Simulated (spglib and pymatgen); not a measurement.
Space group Cmcm (No. 63); a = 4.143 Å, b = 16.555 Å, c = 4.195 Å, α = 90.00°, β = 90.00°, γ = 90.00°

```tsv
atom	site	symmetry	x	y	z
Er	4c	m2m	0.0000	0.1094	0.2500
Fe	4c	m2m	0.0000	0.3188	0.2500
Ge	4c	m2m	0.0000	0.4553	0.2500
Ge	4c	m2m	0.0000	0.7492	0.2500
```

Problem. Which reflections appear in the electron diffraction pattern down [100]?

Solution. one of each Friedel pair, out to 0.54 1/Å (kinematic intensities, thin crystal, no double diffraction; above 0.5 % of the strongest):

```csv
hkl,g (1/Å),d (Å),I (%)
020,0.121,8.277,3.5
040,0.242,4.139,0.8
021,0.267,3.742,1.8
0 2 -1,0.267,3.742,1.8
041,0.339,2.946,3.2
0 4 -1,0.339,2.946,3.2
060,0.362,2.759,12
061,0.434,2.305,45
0 6 -1,0.434,2.305,45
002,0.477,2.097,100
080,0.483,2.069,2.3
022,0.492,2.033,0.8
0 2 -2,0.492,2.033,0.8
081,0.539,1.856,20
0 8 -1,0.539,1.856,20
```

Structure: Materials Project mp-1087539, relaxed with DFT. By spglib and pymatgen, symprec 0.01 Å.
